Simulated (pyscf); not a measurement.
Thermochemistry of product channels of `[SiH3][Cl]` + `[OH2]` on the singlet surface, in kJ/mol, from ωB97M-D3(BJ)/def2-TZVP energies (ideal gas, 1 atm, RRHO with modes under 100 cm⁻¹ raised to 100, one conformer, R ln 2 for rigid chiral ones). Structures and frequencies: ωB97X-D3(BJ)/def2-SVP in PySCF.

| products | ΔE | ΔH(298 K) | ΔG(298 K) | ΔG(600 K) |
|---|---|---|---|---|
| `[OH][SiH3]` + `[ClH]` | (withheld) | +0.4 | -1.0 | (withheld) |
| `[OH][SiH2][Cl]` + `[H][H]` | -85.6 | -96.6 | -92.3 | -89.7 |

Question: Complete the blanks.

Answer: 
- `[OH][SiH3]` + `[ClH]`, ΔE: +6.7
- `[OH][SiH3]` + `[ClH]`, ΔG(600 K): -2.8

These are energies of the channels, which say nothing of barriers.
